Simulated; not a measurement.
Si, cell Si64, first heated far above this temperature, then brought to it, below the measured melting point of 1687 K (tabulated, unchecked) (supercooled) [in the run: it was liquid; mean temperature 1563 K (target 1520 K); density 2.44 g/cm³; one k-point, which a denser mesh shifts by 0.1 GPa in pressure and 0.11 eV/Å in forces]. 

Task: Sketch as numbers the mass-weighted velocity spectrum (vibrational or phonon density of states, unit area over THz) that r2SCAN run with an electronic-structure code gives.

Result: 
```
f (THz)  total
-------  -----
0.4       0.12
1.3       0.12
2.3       0.11
3.2      0.078
4.2      0.067
5.1      0.060
6.1      0.062
7.0      0.067
8.0      0.065
9.0      0.065
9.9      0.061
10.9     0.056
11.8     0.041
12.8     0.026
13.7     0.016
14.7     0.011
15.6     0.008
16.6     0.006
17.6     0.004
18.5     0.004
19.5     0.003
20.4     0.002
21.4     0.002
22.3     0.001
23.3     0.001
```
Each row is the mean over a bin 1.0 THz wide; the run resolves 0.5 THz.
